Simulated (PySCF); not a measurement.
Gas-phase reaction: SO3 + H2O = SO2 + H2O2

Energies from PySCF, thermal terms from the rigid-rotor harmonic-oscillator model, ideal gas at 1 bar. The comparison is the NASA 1993 polynomial table, which mixes measured and estimated data. S°(298 K) at PBE0/def2-TZVP differs from the NASA 1993 table for H2O2 (-8 J/mol/K); whether the harmonic model or the table's entry is off was not settled. † marks an energy on the PBE0/def2-TZVP geometry and frequencies; other levels use their own. CCSD(T) freezes the core. All species are closed-shell singlets. No R ln 2 is added for the mirror-image form of H2O2. CCSD(T) isn't extrapolated to the basis-set limit; its ΔH°(298 K) is 118.6 kJ in def2-SVP and 199.6 kJ in def2-TZVPP. The harmonic model lacks anharmonicity and excited electronic states, which grow with temperature; levels with a mode under 35 cm⁻¹ are left out. Internal rotation in H2O2 is treated as a harmonic vibration of one conformer, which makes the entropy rough. Warning, large T1 diagnostic: SO2 (CCSD(T)/def2-SVP†).

```tsv
level	ΔH°(298 K), kJ	minus table	ΔG°(1600 K), kJ
table	204.4	-	146.9
CCSD(T)/def2-SVP†	118.6	-85.8	72.7
HF/def2-TZVP†	222.0	17.6	176.1
M06-2X/def2-TZVP†	200.7	-3.7	154.8
PBE/def2-SVP	132.6	-71.8	86.8
PBE/def2-TZVP†	196.2	-8.2	150.3
r2SCAN/def2-TZVP†	220.5	16.1	174.7
LDA/def2-TZVP†	214.8	10.4	168.9
ωB97M-V/def2-TZVP†	196.1	-8.3	150.2
```
